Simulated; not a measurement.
Space group I4₁32 (No. 214); a = 6.4334 Å, b = 6.4334 Å, c = 6.4334 Å, α = 90.00°, β = 90.00°, γ = 90.00°

```csv
atom,site,symmetry,x,y,z
Si,8a,.32,0.1250,0.1250,0.1250
```

### Question
Expand the sites to the full conventional cell.

### Answer
8 atoms, in fractional coordinates:

```tsv
atom	x	y	z
Si	0.1250	0.1250	0.1250
Si	0.1250	0.8750	0.3750
Si	0.3750	0.1250	0.8750
Si	0.3750	0.8750	0.6250
Si	0.6250	0.3750	0.8750
Si	0.6250	0.6250	0.6250
Si	0.8750	0.3750	0.1250
Si	0.8750	0.6250	0.3750
```

Cell and atoms are relaxed ones (PBE, not spin-polarised, no dispersion term). This is a model phase: the elements were set into a structure type, and it need not exist. By spglib and pymatgen, symprec 0.01 Å.
